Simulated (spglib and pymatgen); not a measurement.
Simulated powder pattern, Cu Kα, λ = 1.54184 Å (kinematic, ideal powder, no thermal factors, no anomalous dispersion; the 14 strongest lines at most, above 1 %, up to 2θ = 90°):

| 2θ (°) | I/Imax (%) |
|---|---|
| 23.72 | 15 |
| 24.18 | 12 |
| 26.67 | 27 |
| 32.58 | 17 |
| 34.13 | 100 |
| 34.84 | 19 |
| 34.97 | 26 |
| 48.54 | 16 |
| 49.54 | 15 |
| 50.20 | 16 |
| 54.63 | 20 |
| 62.07 | 11 |
| 62.19 | 21 |
| 66.21 | 11 |

Q: To which candidate does the pattern belong?
A) Ta2NiO6, P4₂/mnm (No. 136), a = b = 4.7301 Å, c = 9.0947 Å, α = β = γ = 90.00°
B) K3(NiO2)2, Cmcm (No. 63), a = 6.1242 Å, b = 9.1294 Å, c = 10.7078 Å, α = β = γ = 90.00°
C) HoNiO3, Pnma (No. 62), a = 5.4972 Å, b = 7.3604 Å, c = 5.1310 Å, α = β = γ = 90.00°
D) Na4(NiO2)5, P-1 (No. 2), a = 5.1060 Å, b = 6.2386 Å, c = 6.8242 Å, α = 109.79°, β = 96.37°, γ = 106.11°

A: C, HoNiO3, Pnma (No. 62), a = 5.4972 Å, b = 7.3604 Å, c = 5.1310 Å, α = β = γ = 90.00°

Other candidates: Ta2NiO6, DFT-relaxed, Materials Project mp-32308; Na4(NiO2)5, DFT-relaxed, Materials Project mp-753301; K3(NiO2)2, DFT-relaxed, Materials Project mp-27565.

Structure: Materials Project mp-18974, relaxed with DFT. Analysis: spglib and pymatgen, 0.01 Å.
